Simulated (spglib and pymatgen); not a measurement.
## La$_{3}$(AgSn)$_{4}$ in Immm

Space group Immm (No. 71); a = 4.778 Å, b = 7.504 Å, c = 15.827 Å, α = 90.00°, β = 90.00°, γ = 90.00°

```json
[
 {"atom": "La", "site": "4j", "symmetry": "mm2", "x": "0.0000", "y": "0.5000", "z": "0.1309"},
 {"atom": "La", "site": "2a", "symmetry": "mmm", "x": "0.0000", "y": "0.0000", "z": "0.0000"},
 {"atom": "Ag", "site": "8l", "symmetry": "m..", "x": "0.0000", "y": "0.3084", "z": "0.3310"},
 {"atom": "Sn", "site": "4i", "symmetry": "mm2", "x": "0.0000", "y": "0.0000", "z": "0.2162"},
 {"atom": "Sn", "site": "4h", "symmetry": "m2m", "x": "0.0000", "y": "0.1920", "z": "0.5000"}
]
```

### Question
Generate every atomic position in the conventional cell.

### Answer
22 atoms, in fractional coordinates:

```json
[
 {"atom": "La", "x": "0.0000", "y": "0.5000", "z": "0.1309"},
 {"atom": "La", "x": "0.0000", "y": "0.5000", "z": "0.8691"},
 {"atom": "La", "x": "0.5000", "y": "0.0000", "z": "0.3691"},
 {"atom": "La", "x": "0.5000", "y": "0.0000", "z": "0.6309"},
 {"atom": "La", "x": "0.0000", "y": "0.0000", "z": "0.0000"},
 {"atom": "La", "x": "0.5000", "y": "0.5000", "z": "0.5000"},
 {"atom": "Ag", "x": "0.0000", "y": "0.3084", "z": "0.3310"},
 {"atom": "Ag", "x": "0.0000", "y": "0.3084", "z": "0.6690"},
 {"atom": "Ag", "x": "0.0000", "y": "0.6916", "z": "0.3310"},
 {"atom": "Ag", "x": "0.0000", "y": "0.6916", "z": "0.6690"},
 {"atom": "Ag", "x": "0.5000", "y": "0.1916", "z": "0.1690"},
 {"atom": "Ag", "x": "0.5000", "y": "0.1916", "z": "0.8310"},
 {"atom": "Ag", "x": "0.5000", "y": "0.8084", "z": "0.1690"},
 {"atom": "Ag", "x": "0.5000", "y": "0.8084", "z": "0.8310"},
 {"atom": "Sn", "x": "0.0000", "y": "0.0000", "z": "0.2162"},
 {"atom": "Sn", "x": "0.0000", "y": "0.0000", "z": "0.7838"},
 {"atom": "Sn", "x": "0.5000", "y": "0.5000", "z": "0.2838"},
 {"atom": "Sn", "x": "0.5000", "y": "0.5000", "z": "0.7162"},
 {"atom": "Sn", "x": "0.0000", "y": "0.1920", "z": "0.5000"},
 {"atom": "Sn", "x": "0.0000", "y": "0.8080", "z": "0.5000"},
 {"atom": "Sn", "x": "0.5000", "y": "0.3080", "z": "0.0000"},
 {"atom": "Sn", "x": "0.5000", "y": "0.6920", "z": "0.0000"}
]
```

Structure: Materials Project mp-1205490, relaxed with DFT. (spglib and pymatgen; tolerance 0.01 Å.)
